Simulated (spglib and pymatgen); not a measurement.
**Zr6Al16Ir7 in Fm-3m**

Space group Fm-3m (No. 225); a = b = c = 12.288 Å, α = β = γ = 90.00°

| atom | site | symmetry | x | y | z |
|---|---|---|---|---|---|
| Zr | 24e | 4m.m | 0.0000 | 0.0000 | 0.1896 |
| Al | 32f | .3m | 0.3802 | 0.3802 | 0.3802 |
| Al | 32f | .3m | 0.1632 | 0.1632 | 0.1632 |
| Ir | 4b | m-3m | 0.5000 | 0.5000 | 0.5000 |
| Ir | 24d | m.mm | 0.0000 | 0.2500 | 0.2500 |

### Question
What layers does a cut along (001) meet, and what is the surface unit cell?

### Answer
Surface mesh 8.689 Å × 8.689 Å, angle 90.0°, area 75.50 Å². The stacking repeats (up to a lateral shift) every 6.144 Å. Layers (atoms within 0.1 Å grouped), per mesh:

```tsv
layer	height (Å)	atoms	gap to next (Å)
1	0.00	Ir3 Zr4	1.47
2	1.47	Al4	0.53
3	2.01	Al4	0.33
4	2.33	Zr	0.74
5	3.07	Ir4	0.74
6	3.81	Zr	0.33
7	4.14	Al4	0.53
8	4.67	Al4	1.47
```

The structure is the DFT-relaxed one (GGA, GGA+U or r2SCAN) of Materials Project entry mp-1193568. By spglib and pymatgen, symprec 0.01 Å.
